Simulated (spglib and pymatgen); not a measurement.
Space group P6₃/mmc (No. 194); a = 4.9515 Å, b = 4.9515 Å, c = 19.8864 Å, α = 90.00°, β = 90.00°, γ = 120.00°

```csv
atom,site,symmetry,x,y,z
La,2d,-6m2,0.6667,0.3333,0.2500
La,2a,-3m.,0.0000,0.0000,0.0000
In,4f,3m.,0.6667,0.3333,0.0850
Ni,4f,3m.,0.3333,0.6667,0.0475
Ni,2b,-6m2,0.0000,0.0000,0.2500
Ni,2c,-6m2,0.3333,0.6667,0.2500
Ni,12k,.m.,0.1656,0.3312,0.1478
```

Problem. Generate every atomic position in the conventional cell.

Solution. 28 atoms, in fractional coordinates:

```csv
atom,x,y,z
La,0.3333,0.6667,0.7500
La,0.6667,0.3333,0.2500
La,0.0000,0.0000,0.0000
La,0.0000,0.0000,0.5000
In,0.3333,0.6667,0.5850
In,0.3333,0.6667,0.9150
In,0.6667,0.3333,0.0850
In,0.6667,0.3333,0.4150
Ni,0.3333,0.6667,0.0475
Ni,0.3333,0.6667,0.4525
Ni,0.6667,0.3333,0.5475
Ni,0.6667,0.3333,0.9525
Ni,0.0000,0.0000,0.2500
Ni,0.0000,0.0000,0.7500
Ni,0.3333,0.6667,0.2500
Ni,0.6667,0.3333,0.7500
Ni,0.1656,0.3312,0.1478
Ni,0.1656,0.3312,0.3522
Ni,0.1656,0.8344,0.1478
Ni,0.1656,0.8344,0.3522
Ni,0.3312,0.1656,0.6478
Ni,0.3312,0.1656,0.8522
Ni,0.6688,0.8344,0.1478
Ni,0.6688,0.8344,0.3522
Ni,0.8344,0.1656,0.6478
Ni,0.8344,0.1656,0.8522
Ni,0.8344,0.6688,0.6478
Ni,0.8344,0.6688,0.8522
```

Coordinates from mp-1212410 of the Materials Project (computed, not measured). (spglib and pymatgen; tolerance 0.01 Å.)
